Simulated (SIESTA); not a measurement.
SIESTA run on a (100) slab of PbS (cut from a parent of space group no. 225; 4 atoms in the cell): self-consistent single point.

Computed with GGA PBEsol, numerical atomic orbitals DZP, PseudoDojo PBEsol standard norm-conserving potentials (rewritten from UPF to PSML) in SIESTA.

```
PbS
1.0
    4.17921     0.00000     0.00000
   -4.17921     4.17921     0.00000
    0.00000     0.00000    16.95519
Pb S
2 2
Direct
  0.00000   0.00000   0.58715
  0.00000   0.50000   0.41285
  0.00000   0.00000   0.41285
  0.00000   0.50000   0.58715
```

Reference input (self-consistent single point, DFT, GGA PBEsol, numerical atomic orbitals DZP, PseudoDojo PBEsol standard norm-conserving potentials (rewritten from UPF to PSML)): XC.functional = GGA; XC.authors = PBEsol; potentials = PseudoDojo PBEsol standard; PAO.BasisSize = DZP; PAO.EnergyShift = 0.01 Ry; MeshCutoff = 400 Ry; kgrid.MonkhorstPack = 8 8 1; OccupationFunction = FD; ElectronicTemperature = 20 meV; MaxSCFIterations = 150; SCF.Mixer.Method = Pulay; SCF.Mixer.Weight = 0.2. This run's input differs from it in these lines:

```diff
@@ -30,4 +30,4 @@
 %block kgrid.MonkhorstPack
-    8   0   0  0.0
-    0   8   0  0.0
+   18   0   0  0.0
+    0  18   0  0.0
     0   0   1  0.0
```

Log, with long lists cut:

```
        iscf     Eharris(eV)        E_KS(eV)     FreeEng(eV)     dDmax    Ef(eV) dHmax(eV)
   scf:    1    -4400.343338    -4394.625553    -4394.625553  0.600239 -3.378161  4.104490
   scf:    2    -4396.598069    -4395.734698    -4395.734698  0.030986 -3.478395  2.532961
   scf:    3    -4396.209519    -4396.086210    -4396.086210  0.041469 -3.265073  0.758271
   scf:    4    -4396.111100    -4396.108633    -4396.108633  0.027907 -3.254018  0.293207
   scf:    5    -4396.118402    -4396.115618    -4396.115618  0.005701 -3.263330  0.041737
   scf:    6    -4396.113865    -4396.114960    -4396.114960  0.003834 -3.258321  0.099843
   scf:    7    -4396.115671    -4396.115723    -4396.115723  0.002437 -3.264120  0.024441
   scf:    8    -4396.115779    -4396.115755    -4396.115755  0.000273 -3.268216  0.009850
   scf:    9    -4396.115774    -4396.115770    -4396.115770  0.000300 -3.263676  0.000562
   scf:   10    -4396.115770    -4396.115770    -4396.115770  0.000028 -3.263566  0.000199
SCF Convergence by DM+H criterion
max |DM_out - DM_in|         :     0.0000275782
max |H_out - H_in|      (eV) :     0.0001989184
SCF cycle converged after 10 iterations

Using DM_out to compute the final energy and forces

siesta: E_KS(eV) =            -4396.1158

siesta: E_KS - E_eggbox =     -4396.1158

siesta: Atomic forces (eV/Ang):
     1   -0.000000    0.000000   -0.775891
     2    0.000000    0.000000    0.775891
     3   -0.000000    0.000000    0.693973
     4   -0.000000    0.000000   -0.693973
   Tot    0.000000    0.000000   -0.000000
   Max    0.775891
   Res    0.424972    sqrt( Sum f_i^2 / 3N )
   Max    0.775891    constrained

Stress tensor Voigt[x,y,z,yz,xz,xy] (kbar):        8.90        8.89       23.48        0.00        0.00        0.02
(Free)E + p*V (eV/cell)    -4398.6586
   [... lines left out ...]
siesta: FreeEng =     -4396.115770
siesta: Cell volume =        296.136319 Ang**3
siesta:         -13.75716237         -5.92359021  kBar
   [... lines left out ...]

mulliken: Qtot =       40.000

Mulliken Atomic Populations:
Atom #   charge [q] valence [e]  Species
     1     0.037935   13.962065  Pb
     2     0.037935   13.962065  Pb
     3    -0.037935    6.037935  S
     4    -0.037935    6.037935  S
 Total     0.000000

siesta: Electric dipole (a.u.)  =    0.000000   -0.000000    0.000000
siesta: Electric dipole (Debye) =    0.000000   -0.000000    0.000000
```

The run converged in 10 iterations. Against the reference run the free energy stays essentially unchanged (within 1 meV/atom), the largest force moves little (0.775 to 0.776 eV/Å) and the gap on the mesh goes from 1.525 to 1.332 eV.

The starting cell has typed, rounded lattice constants, without a prior relaxation at this level. The slab is cut from that crystal, and its faces are unrelaxed. Its lattice was rescaled by up to half a per cent. Spin-orbit coupling is off. Spin polarisation is off, though cut faces can carry moments; a gap of a slab can lie between surface states. Values carry the incompleteness of an atom-centred basis.

Cost on one core of a shared machine: roughly 50 s.
